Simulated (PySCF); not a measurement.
H5Si2, SMILES [SiH2-][SiH3], charge -1. Heavy atoms are numbered as in [SiH3:1][SiH2-:2]. Hydrogens are named by the atom that carries them.

The structure is a stationary point at PBE0-D3(BJ)/def2-SVPD.

Level of theory: HF/pcSseg-2 run with PySCF.

GIAO shieldings, no solvent; atoms alike by connectivity are averaged. δ = σ(ref) − σ: ²⁹Si against TMS (σ = 383.2 ppm); ¹H against TMS (σ = 31.98 ppm), references at their B3LYP-D3(BJ)/def2-TZVP geometries, non-relativistic.

```
atoms       nucleus  count     δ (ppm)
----------  -------  -----  ----------
Si1 (SiH3)     ²⁹Si      1       -80.8
Si2 (SiH2)     ²⁹Si      1      -193.9
H on Si1         ¹H      3  (withheld)
H on Si2         ¹H      2  (withheld)
```

Problem. Fill in the missing entries. (An estimate is asked for; the answer gives what the named calculation found.)

Solution. 
- H on Si2, δ (ppm): 1.44
- H on Si1, δ (ppm): 3.43
